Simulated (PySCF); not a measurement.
Gas-phase reaction: 2 AlO + 3 H2 + 2 O2 ⇌ 2 Al(OH)3

Energies from PySCF (xtb for GFN2), thermal terms from the rigid-rotor harmonic-oscillator model, ideal gas at 1 bar. † marks an energy on the PBE0/def2-TZVP geometry and frequencies; other levels use their own. 6-31G* has spherical d functions here. Open shells (unrestricted): AlO (multiplicity 2), O2 (multiplicity 3); the rest are closed-shell singlets. GFN2 has no spin-polarisation term. B3LYP is the form with VWN-RPA correlation. Al(OH)3: computed as isolated molecules; such fragments, hydroxides, amides, oligomers or adducts are transient or little studied in the gas. The harmonic model lacks anharmonicity and excited electronic states, which grow with temperature; levels with a mode under 35 cm⁻¹ are left out.

```csv
level,"ΔE electronic, kJ","ΔH°(298 K), kJ","ΔS°(298 K), J/K","ΔG°(1000 K), kJ"
B3LYP/6-31G*,-1889,-1810,-629,-1184
B3LYP/def2-TZVP†,-2042,-1960,-630,-1334
BLYP/def2-TZVP†,-1909,-1827,-630,-1201
GFN2-xTB,-2626,-2546,-622,-1931
M06-2X/def2-TZVP†,-2201,-2119,-630,-1492
PBE/def2-SVP,-1922,-1844,-625,-1224
PBE0/def2-TZVP,-2088,-2006,-630,-1380
LDA/def2-TZVP†,-2209,-2127,-630,-1501
```
ΔH° is lowest at GFN2-xTB and highest at B3LYP/6-31G*. No reference value is set beside these.
